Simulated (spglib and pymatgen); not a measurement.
Space group I4mm (No. 107); a = 4.2108 Å, b = 4.2108 Å, c = 9.8850 Å, α = 90.00°, β = 90.00°, γ = 90.00°

```
atom  site  symmetry       x       y       z
----  ----  --------  ------  ------  ------
Eu      2a       4mm  0.0000  0.0000  0.0026
Si      2a       4mm  0.0000  0.0000  0.4141
Si      4b      2mm.  0.0000  0.5000  0.2633
Rh      2a       4mm  0.0000  0.0000  0.6546
```

Problem. Compute the powder pattern for Ag Kα radiation (λ = 0.560885 Å).

Solution. Simulated powder pattern, Ag Kα, λ = 0.560885 Å (kinematic, ideal powder, no thermal factors, no anomalous dispersion; the 30 strongest lines at most, above 1 %, up to 2θ = 30°):

| 2θ (°) | d (Å) | I/Imax (%) | hkl |
|---|---|---|---|
| 6.51 | 4.942 | 15 | (002) |
| 8.30 | 3.874 | 37 | (101) |
| 10.81 | 2.978 | 56 | (110) |
| 12.41 | 2.595 | 100 | (103) |
| 12.63 | 2.550 | 60 | (112) |
| 13.03 | 2.471 | 5.7 | (004) |
| 15.31 | 2.105 | 51 | (200) |
| 16.65 | 1.937 | 6.9 | (202) |
| 16.96 | 1.902 | 6.9 | (114) |
| 17.44 | 1.850 | 12 | (211) |
| 18.03 | 1.790 | 24 | (105) |
| 19.60 | 1.647 | 3.4 | (006) |
| 19.75 | 1.635 | 55 | (213) |
| 20.16 | 1.603 | 6.9 | (204) |
| 21.72 | 1.489 | 19 | (220) |
| 22.44 | 1.442 | 21 | (116) |
| 22.69 | 1.425 | 2.8 | (222) |
| 23.74 | 1.364 | 21 | (215) |
| 24.32 | 1.332 | 12 | (310) |
| 24.97 | 1.297 | 6.5 | (206) |
| 25.09 | 1.291 | 13 | (303) |
| 25.20 | 1.286 | 17 | (312) |
| 25.41 | 1.275 | 3.4 | (224) |
| 26.24 | 1.236 | 3.2 | (008) |
| 27.68 | 1.172 | 3.1 | (314) |
| 27.99 | 1.160 | 2.8 | (321) |
| 28.37 | 1.144 | 5.9 | (305) |
| 28.45 | 1.141 | 3.3 | (118) |
| 29.42 | 1.105 | 3.8 | (226) |
| 29.52 | 1.101 | 16 | (323) |

Structure: Materials Project mp-1068807, relaxed with DFT. (spglib and pymatgen; tolerance 0.01 Å.)
